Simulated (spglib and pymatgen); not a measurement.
Li$_{3}$Mg structure problem

Space group I4/mmm (No. 139); a = b = 4.3159 Å, c = 8.5564 Å, α = β = γ = 90.00°

| atom | site | symmetry | x | y | z |
|---|---|---|---|---|---|
| Li | 2b | 4/mmm | 0.0000 | 0.0000 | 0.5000 |
| Li | 4d | -4m2 | 0.0000 | 0.5000 | 0.2500 |
| Mg | 2a | 4/mmm | 0.0000 | 0.0000 | 0.0000 |

**Question.** List the strongest reflections for neutron radiation (λ = 1.5401 Å).

**Answer.** Simulated powder pattern, neutron, λ = 1.5401 Å (kinematic, ideal powder, no thermal factors, coherent scattering alone; the 30 strongest lines at most, above 1 %, up to 2θ = 90°):

```csv
2θ (°),d (Å),I/Imax (%),hkl
20.74,4.278,31,(002)
23.05,3.853,100,(101)
29.23,3.052,32,(110)
37.76,2.379,39,(103)
47.12,1.927,27,(202)
48.28,1.883,51,(211)
52.16,1.752,23,(114)
57.60,1.598,38,(213)
57.90,1.591,19,(105)
64.80,1.437,16,(222)
65.36,1.426,4.0,(006)
65.75,1.419,16,(301)
68.70,1.365,15,(310)
73.67,1.284,14,(303)
73.94,1.280,27,(215)
80.67,1.190,12,(206)
81.02,1.185,24,(321)
81.80,1.176,12,(107)
84.02,1.151,24,(314)
88.48,1.104,22,(323)
88.74,1.101,11,(305)
```

The structure is the DFT-relaxed one (GGA, GGA+U or r2SCAN) of Materials Project entry mp-1094159. Analysis: spglib and pymatgen, 0.01 Å.
